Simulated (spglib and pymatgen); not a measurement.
```cif
data_B18Co36Tb3
_chemical_formula_sum 'Tb3 Co36 B18'
_space_group_name_H-M_alt 'R-3m :H'
_space_group_IT_number 166
_space_group_name_Hall '-R 3 2"'
_cell_length_a 9.34325
_cell_length_b 9.34325
_cell_length_c 7.35151
_cell_angle_alpha 90.000
_cell_angle_beta 90.000
_cell_angle_gamma 120.000
loop_
_atom_site_label
_atom_site_type_symbol
_atom_site_symmetry_multiplicity
_atom_site_Wyckoff_symbol
_atom_site_fract_x
_atom_site_fract_y
_atom_site_fract_z
_atom_site_occupancy
Tb1 Tb 3 a 0.00000 0.00000 0.00000 1
Co1 Co 18 g 0.36723 0.36723 0.50000 1
Co2 Co 18 h 0.09068 0.18135 0.36699 1
B1 B 18 h 0.18429 0.36859 0.04649 1
```

**Question.** Which lines does a powder of this crystal give with Ag Kα radiation (λ = 0.560885 Å)?

**Answer.** Simulated powder pattern, Ag Kα, λ = 0.560885 Å (kinematic, ideal powder, no thermal factors, no anomalous dispersion; the 30 strongest lines at most, above 1 %, up to 2θ = 30°):

```tsv
2θ (°)	I/Imax (%)	hkl
9.08	9.9	(0 2 -2 1)
11.40	14	(2 1 -3 1)
11.83	38	(2 0 -2 2)
11.94	30	(3 0 -3 0)
14.85	57	(1 1 -2 3)
15.02	100	(1 3 -4 1)
16.53	3.5	(4 0 -4 1)
16.84	25	(3 1 -4 2)
17.79	23	(3 0 -3 3)+(0 3 -3 3)
18.21	7.4	(0 4 -4 2)
19.10	9.7	(2 2 -4 3)
19.30	6.9	(0 2 -2 4)
19.49	7.8	(2 3 -5 2)
20.51	7.7	(2 1 -3 4)
20.75	25	(3 3 -6 0)
21.59	5.0	(2 4 -6 1)
21.83	20	(5 0 -5 2)
22.36	5.8	(0 1 -1 5)
22.58	14	(1 4 -5 3)+(4 1 -5 3)
22.75	5.8	(1 3 -4 4)
24.80	5.3	(3 2 -5 4)
25.00	3.7	(5 2 -7 0)
26.36	10	(3 1 -4 5)
26.46	3.9	(0006)
26.70	9.6	(0 5 -5 4)
27.79	3.8	(4 4 -8 0)
28.34	10	(5 2 -7 3)+(2 5 -7 3)
28.43	10	(7 0 -7 1)+(3 5 -8 1)
29.12	11	(0 3 -3 6)+(3 0 -3 6)
29.47	9.8	(5 3 -8 2)+(0 7 -7 2)
```

Coordinates from mp-1188842 of the Materials Project (computed, not measured). (spglib and pymatgen; tolerance 0.01 Å.)
